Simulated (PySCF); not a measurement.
Gas-phase reaction: NH3 + N2 + 3 SiH2Cl2 → 2 SiCl3NH2 + H3SiNH2

Method: PySCF energies plus ideal-gas RRHO corrections (1 bar). † marks an energy on the PBE0/def2-TZVP geometry and frequencies. CCSD(T) freezes the core. All species are closed-shell singlets. SiCl3NH2, H3SiNH2: computed as isolated molecules; such fragments, hydroxides, amides, oligomers or adducts are transient or little studied in the gas. CCSD(T) isn't extrapolated to the basis-set limit.

LDA/def2-TZVP† gives ΔH°(298 K) = -376 kJ.

What do CCSD(T)/def2-SVP†, M06-2X/def2-TZVP†, ωB97M-V/def2-TZVP† give?

CCSD(T)/def2-SVP†: -179 kJ; M06-2X/def2-TZVP†: -273 kJ; ωB97M-V/def2-TZVP†: -267 kJ. For scale, ΔH°(298 K) is -376 kJ at this level, -267 kJ at ωB97M-V/def2-TZVP†, and runs from -376 to -140 kJ over the 20 levels computed.
